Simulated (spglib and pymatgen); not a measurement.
Li12Cu11As12 structure problem

Space group P3m1 (No. 156); a = b = 4.0798 Å, c = 35.9946 Å, α = β = 90.00°, γ = 120.00°

| atom | site | symmetry | x | y | z |
|---|---|---|---|---|---|
| Li | 1c | 3m. | 0.6667 | 0.3333 | 0.8685 |
| Li | 1c | 3m. | 0.6667 | 0.3333 | 0.6160 |
| Li | 1c | 3m. | 0.6667 | 0.3333 | 0.3645 |
| Li | 1c | 3m. | 0.6667 | 0.3333 | 0.1135 |
| Li | 1c | 3m. | 0.6667 | 0.3333 | 0.9546 |
| Li | 1c | 3m. | 0.6667 | 0.3333 | 0.7019 |
| Li | 1c | 3m. | 0.6667 | 0.3333 | 0.4489 |
| Li | 1c | 3m. | 0.6667 | 0.3333 | 0.1985 |
| Li | 1c | 3m. | 0.6667 | 0.3333 | 0.7870 |
| Li | 1c | 3m. | 0.6667 | 0.3333 | 0.5337 |
| Li | 1c | 3m. | 0.6667 | 0.3333 | 0.2828 |
| Li | 1c | 3m. | 0.6667 | 0.3333 | 0.0295 |
| Cu | 1a | 3m. | 0.0000 | 0.0000 | 0.9027 |
| Cu | 1a | 3m. | 0.0000 | 0.0000 | 0.6499 |
| Cu | 1a | 3m. | 0.0000 | 0.0000 | 0.3970 |
| Cu | 1a | 3m. | 0.0000 | 0.0000 | 0.1453 |
| Cu | 1b | 3m. | 0.3333 | 0.6667 | 0.8253 |
| Cu | 1b | 3m. | 0.3333 | 0.6667 | 0.5737 |
| Cu | 1b | 3m. | 0.3333 | 0.6667 | 0.3235 |
| Cu | 1b | 3m. | 0.3333 | 0.6667 | 0.0638 |
| Cu | 1a | 3m. | 0.0000 | 0.0000 | 0.7545 |
| Cu | 1a | 3m. | 0.0000 | 0.0000 | 0.5016 |
| Cu | 1a | 3m. | 0.0000 | 0.0000 | 0.2515 |
| As | 1b | 3m. | 0.3333 | 0.6667 | 0.7381 |
| As | 1b | 3m. | 0.3333 | 0.6667 | 0.4850 |
| As | 1b | 3m. | 0.3333 | 0.6667 | 0.2346 |
| As | 1b | 3m. | 0.3333 | 0.6667 | 0.9895 |
| As | 1a | 3m. | 0.0000 | 0.0000 | 0.8294 |
| As | 1a | 3m. | 0.0000 | 0.0000 | 0.5756 |
| As | 1a | 3m. | 0.0000 | 0.0000 | 0.3243 |
| As | 1a | 3m. | 0.0000 | 0.0000 | 0.0765 |
| As | 1b | 3m. | 0.3333 | 0.6667 | 0.9214 |
| As | 1b | 3m. | 0.3333 | 0.6667 | 0.6662 |
| As | 1b | 3m. | 0.3333 | 0.6667 | 0.4137 |
| As | 1b | 3m. | 0.3333 | 0.6667 | 0.1641 |

**Question.** Which lines does a powder of this crystal give with Co Kα radiation (λ = 1.79026 Å)?

**Answer.** Simulated powder pattern, Co Kα, λ = 1.79026 Å (kinematic, ideal powder, no thermal factors, no anomalous dispersion; the 30 strongest lines at most, above 1 %, up to 2θ = 90°):

```
2θ (°)  I/Imax (%)                      hkl
------  ----------  -----------------------
2.85            23                   (0001)
5.70           5.1                   (0002)
8.56           1.7                   (0003)
11.42          2.4                   (0004)
29.35           98               (1 0 -1 0)
29.92          1.5    (0 1 -1 2)+(1 0 -1 2)
30.63          1.8    (1 0 -1 3)+(0 1 -1 3)
31.59           20    (0 1 -1 4)+(1 0 -1 4)
31.75          1.7               (0 0 0 11)
32.79          2.6    (1 0 -1 5)+(0 1 -1 5)
34.20          1.7    (1 0 -1 6)+(0 1 -1 6)
34.73           64               (0 0 0 12)
37.58          8.3    (0 1 -1 8)+(1 0 -1 8)
46.09           58  (1 0 -1 12)+(0 1 -1 12)
52.06          100               (1 1 -2 0)
53.61          1.7  (0 1 -1 15)+(1 0 -1 15)
56.29           31  (1 0 -1 16)+(0 1 -1 16)
59.06          2.6  (0 1 -1 17)+(1 0 -1 17)
60.89           13               (2 0 -2 0)
62.18          3.1    (2 0 -2 4)+(0 2 -2 4)
62.28          1.5              (1 1 -2 11)
64.10           66              (1 1 -2 12)
65.96          1.4    (2 0 -2 8)+(0 2 -2 8)
67.86          6.4  (1 0 -1 20)+(0 1 -1 20)
72.04           15  (0 2 -2 12)+(2 0 -2 12)
73.29          3.1               (0 0 0 24)
80.22           11  (0 2 -2 16)+(2 0 -2 16)
80.84          2.9  (1 0 -1 24)+(0 1 -1 24)
84.18           10               (2 1 -3 0)
85.32          2.9    (1 2 -3 4)+(2 1 -3 4)
```

Coordinates from mp-1224525 of the Materials Project (computed, not measured). By spglib and pymatgen, symprec 0.01 Å.
